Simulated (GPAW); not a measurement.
# Work function of bcc Ba face by face (PBEsol, GPAW)

Does the work function of Ba follow how densely a face is packed?

All values are computed: GPAW 26.7.0, PBEsol, plane waves, scalar-relativistic unless marked; slabs or sheets with vacuum, the vacuum level from the planar mean of the electrostatic potential.

| face | atoms in the slab | top-layer atoms per Å² | work function (eV) |
| --- | --- | --- | --- |
| (100) | 6 | 0.040 | 2.41 |
| (110) | 4 | 0.056 | 2.44 |

The densest face listed is +0.03 eV against the most open one. The difference is within the scatter of thin slabs and meshes, so no order can be read.

The slabs are 1×1 cuts on the parent's lattice, 10.2 to 12.0 Å between the outer relaxed layers. Two faces can't establish a trend.

Measured cost of this study's runs, whether or not they are used above (GPAW, PBEsol, Ba, cutoff 420 eV), on shared hosts:

| run | atoms | k-mesh | hardware | wall time |
| --- | --- | --- | --- | --- |
| relaxation | 6 | 6×6×1 | 4 MPI ranks of Intel Xeon Platinum 8488C (Sapphire Rapids) | 3.7 min |
| SCF and bands | 6 | 8×8×1 | 4 MPI ranks of Intel Xeon Platinum 8488C (Sapphire Rapids) | 6.1 min |
| relaxation | 4 | 12×12×1 | 4 MPI ranks of Intel Xeon Platinum 8259CL at 2.50GHz (Skylake/Cascade Lake) | 8.1 min |
| SCF and bands | 4 | 14×14×1 | 4 MPI ranks of Intel Xeon Platinum 8259CL at 2.50GHz (Skylake/Cascade Lake) | 12 min |
